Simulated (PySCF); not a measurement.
C3H7BO2, SMILES CB(C)C(=O)O.

Geometry optimised at B3LYP-D3(BJ)/def2-SVP. Other conformers were not sampled.

Two levels are set side by side: PBE/def2-TZVP (PySCF) and r2SCAN/def2-TZVP (PySCF). Same geometry, gas phase. Differences are taken from unrounded values.

```
quantity                     r2SCAN    PBE  PBE minus r2SCAN
---------------------------  ------  -----  ----------------
orbital gap (eV)               4.88   4.22             -0.65
highest occupied level (eV)   -6.41  -6.14              0.27
lowest empty level (eV)       -1.53  -1.92             -0.38
dipole moment (D)              1.69   1.59             -0.09
mean polarisability (bohr³)    58.1   60.2               2.1
```

Rough cost on one machine, each run with all the roots and properties that it gave: r2SCAN against PBE about 4 times.
